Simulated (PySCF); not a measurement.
Precursor series Cd N(CH3)2-Br. Gas-phase values, no solvent. One relaxed conformer stands for each flexible species; it need not be the lowest.

The HOMO from two functionals at the same geometries (TPSS-D3(BJ)/def2-SVP), both in PySCF: PBE-D3(BJ)/def2-TZVP and B3LYP-D3(BJ)/def2-TZVP. B3LYP has the VWN-RPA correlation part, as in Gaussian. 

| species | PBE-D3(BJ)/def2-TZVP (eV) |
|---|---|
| 0 of 2 N(CH3)2 replaced by Br | -4.36 |
| 1 of 2 N(CH3)2 replaced by Br ([Cd(N(CH3)2)(Br)]) | -4.88 |
| 2 of 2 N(CH3)2 replaced by Br ([Cd(Br)2]) | -7.14 |

Question: What does B3LYP-D3(BJ)/def2-TZVP give for each?

Answer: 
- 0 of 2 N(CH3)2 replaced by Br: -5.37
- 1 of 2 N(CH3)2 replaced by Br ([Cd(N(CH3)2)(Br)]): -5.89
- 2 of 2 N(CH3)2 replaced by Br ([Cd(Br)2]): -8.13
Over these rows, drawn at random from the members with no instability flagged (it was tested for open shells, ions and some series alone), PBE minus B3LYP-D3(BJ): mean +1.01 eV, from +0.98 eV to +1.02 eV.
